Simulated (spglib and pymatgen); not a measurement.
## Er₂OsC₂: a form to analyse

```
CELL_PARAMETERS angstrom
      6.39522     0.00000     0.00000
      0.00000     5.04848     0.00000
      0.00000     0.00000     9.66768
ATOMIC_POSITIONS crystal
  Er 0.18045 0.25000 0.05327
  Er 0.81955 0.75000 0.94673
  Er 0.31955 0.75000 0.55327
  Er 0.68045 0.25000 0.44673
  Er 0.02848 0.25000 0.71835
  Er 0.97152 0.75000 0.28165
  Er 0.47152 0.75000 0.21835
  Er 0.52848 0.25000 0.78165
  Os 0.22206 0.25000 0.36624
  Os 0.77794 0.75000 0.63376
  Os 0.27794 0.75000 0.86624
  Os 0.72206 0.25000 0.13376
  C  0.95820 0.25000 0.25815
  C  0.04180 0.75000 0.74185
  C  0.54180 0.75000 0.75815
  C  0.45820 0.25000 0.24185
  C  0.32658 0.25000 0.55511
  C  0.67342 0.75000 0.44489
  C  0.17342 0.75000 0.05511
  C  0.82658 0.25000 0.94489
```

**Question.** Give the reciprocal lattice vectors (with 2π) and the volume of the Brillouin zone.

**Answer.** rows in 1/Å:
```
0.9825  0.0000  0.0000
0.0000  1.2446  0.0000
0.0000  0.0000  0.6499
```

Zone volume 0.7947 Å⁻³.

**Question.** How many irreducible k-points remain of a Γ-centred 5×7×4 mesh, with time reversal?

**Answer.** 36 of 140.

Structure: Materials Project mp-1213006, relaxed with DFT. Analysis: spglib and pymatgen, 0.01 Å.
